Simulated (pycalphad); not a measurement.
# Phase fractions of Mg-6.17Al-1.926Cu (wt.%)

All values are pycalphad results on the COST 507 light-alloy database (1999) (1 atm), not direct measurements. The database dates from 1999; later assessments differ in places, in temperatures and in the compounds included. Amounts are mole fractions of atoms. Kinetics are ignored, which matters at the lower temperatures.

```csv
T (°C),liquid,hcp,LAVES_C36,QPHASE,TAU,ALMG_GAMMA
617,1.000,-,-,-,-,-
577,0.371,0.629,-,-,-,-
537,0.180,0.820,-,-,-,-
497,0.110,0.890,-,-,-,-
457,-,0.976,0.024,-,-,-
417,-,0.975,0.025,-,-,-
377,-,0.960,-,0.040,-,-
337,-,0.960,-,0.040,-,-
297,-,0.960,-,0.040,-,-
257,-,0.950,-,0.026,0.023,-
217,-,0.933,-,-,0.067,-
177,-,0.926,-,-,0.074,-
137,-,0.911,-,-,0.074,0.014
97,-,0.899,-,-,0.074,0.027
```

Database names, with the compositions (at.%) that they take in these runs: LAVES_C36: Al 36 Mg 33 Cu 30; QPHASE: Al 44 Mg 38 Cu 19; TAU: Al 48-50 Mg 40 Cu 10; ALMG_GAMMA: Mg 59 Al 41.
